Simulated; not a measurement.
Several settings converged on Fe (Im-3m, 1 atom in the cell)

```
CELL_PARAMETERS angstrom
     -1.43070     1.43070     1.43070
      1.43070    -1.43070     1.43070
      1.43070     1.43070    -1.43070
ATOMIC_POSITIONS crystal
  Fe 0.00000 0.00000 0.00000
```
Moments meant for the start (each program seeds them in its own way; μB, in the order of the atoms Fe): 2.5.

Base method: PBE (plane waves, PAW).

Base settings: basis.ecutwfc = 420 eV; kpoints.mp_grid.grid = 16 16 16; hamiltonian.xc = pbe; hamiltonian.pseudopotentials = {kind: paw} (the program's default PAW files); magnetization.spin_polarized = true; scf.occupations.method = gaussian; scf.occupations.width = 0.1 eV.

**The width of Gaussian smearing**

In this ladder: kpoints.mp_grid.grid = 26 26 26.

Narrow widths need finer meshes than wide ones, so the last steps can hold mesh noise.

| scf.occupations.width | free energy less the last step's (meV/atom) | energy extrapolated to zero width less the last step's (meV/atom) | net moment (μB/atom) |
|---|---|---|---|
| 1 eV | -274.57 | 62.31 | 1.927 |
| 0.5 eV | -57.97 | 0.41 | 2.205 |
| 0.3 eV | -19.59 | -0.63 | 2.213 |
| 0.2 eV | -7.51 | -0.30 | 2.211 |
| 0.1 eV | 0.00 | 0.00 | 2.206 |

Widest scf.occupations.width that holds the free energy within 5 meV/atom: not settled: the last two steps still differ by 7.5 meV/atom, over half the tolerance, so the ladder does not show it.

Widest scf.occupations.width that holds the energy extrapolated to zero width within 2 meV/atom of the last step, with all finer ones: 0.5 eV; the step before is off by 62 meV/atom.

Widest scf.occupations.width that holds the net moment within 0.02 μB/atom of the last step, with all finer ones: 0.5 eV; the step before is off by 0.28 μB/atom.

The extrapolation to zero width removes most of the smearing's effect on the energy.

**The width of cold smearing**

In this ladder: kpoints.mp_grid.grid = 26 26 26; scf.occupations.method = cold.

Narrow widths need finer meshes than wide ones, so the last steps can hold mesh noise.

```csv
scf.occupations.width,free energy less the last step's (meV/atom),net moment (μB/atom)
0.3 eV,3.42,2.176
0.2 eV,0.37,2.197
0.1 eV,-0.09,2.202
0.05 eV,0.00,2.202
```

Widest scf.occupations.width that holds the net moment within 0.02 μB/atom of the last step, with all finer ones: 0.2 eV; the step before is off by 0.026 μB/atom.

Widest scf.occupations.width that holds the free energy within 1 meV/atom of the last step, with all finer ones: 0.2 eV; the step before is off by 3.4 meV/atom.

On the base run: the starting cell has typed, rounded lattice constants, without a prior relaxation at this level. Its lattice was rescaled by up to half a per cent. With one magnetic atom in the cell only a parallel order is possible. In the base run, with a pressure of about -5 GPa the cell is away from its equilibrium volume at this level.

Keys are those of the program.
